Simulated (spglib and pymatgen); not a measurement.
Ce2SiGe structure problem

This cell was written in a non-standard basis with a shifted origin.

```
CELL_PARAMETERS angstrom
     -4.50661     5.70655     4.07463
      0.46086     8.80287     5.23232
     -4.99299     7.76684     0.65123
ATOMIC_POSITIONS crystal
  Ce 0.59879 0.03629 0.47346
  Ce 0.36839 0.76669 0.47346
  Ce 0.22835 0.26942 0.97346
  Ce 0.46421 0.53356 0.97346
  Ge 0.82063 0.02838 0.97346
  Ge 0.57441 0.77460 0.97346
  Si 0.00418 0.27711 0.47346
  Si 0.25542 0.52587 0.47346
```

Problem. Determine the space group and list the independent atoms.

Solution. Orthorhombic, point group mm2, Pearson symbol oP8; the primitive cell holds 8 atoms. Sites, in one of the equivalent choices of origin:

Space group Pmc2₁ (No. 26); a = 4.025 Å, b = 5.967 Å, c = 8.335 Å, α = β = γ = 90.00°

```tsv
atom	site	symmetry	x	y	z
Ce	2a	m..	0.0000	0.3679	0.1820
Ce	2b	m..	0.5000	0.1348	0.8193
Si	2b	m..	0.5000	0.3756	0.4655
Ge	2a	m..	0.0000	0.1269	0.5332
```

Coordinates from mp-1226899 of the Materials Project (computed, not measured). Worked out with spglib and pymatgen to 0.01 Å.
